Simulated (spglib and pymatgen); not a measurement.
Space group P2₁/m (No. 11); a = 8.2156 Å, b = 8.4103 Å, c = 10.1595 Å, α = 90.00°, β = 108.40°, γ = 90.00°

```csv
atom,site,symmetry,x,y,z
Rb,2e,m,0.2164,0.2500,0.5523
Rb,2e,m,0.2567,0.2500,0.0662
Cd,2e,m,0.2245,0.7500,0.3002
I,2e,m,0.5895,0.2500,0.4166
I,4f,1,0.9930,0.0071,0.2390
I,2e,m,0.4220,0.7500,0.1212
```

Question: Decompose the zone-centre vibrations into irreducible representations and say which are IR or Raman active.

Answer: Point group 2/m, 14 atoms in the primitive cell, 42 modes. Γ = 13Ag + 8Bg + 8Au + 13Bu. Acoustic: Au + 2Bu. IR active: 7Au + 11Bu. Raman active: 13Ag + 8Bg. Silent: none. (Labels as in phonopy's character tables, standard setting.)

Structure: Materials Project mp-1209531, relaxed with DFT. Analysis: spglib and pymatgen, 0.01 Å.
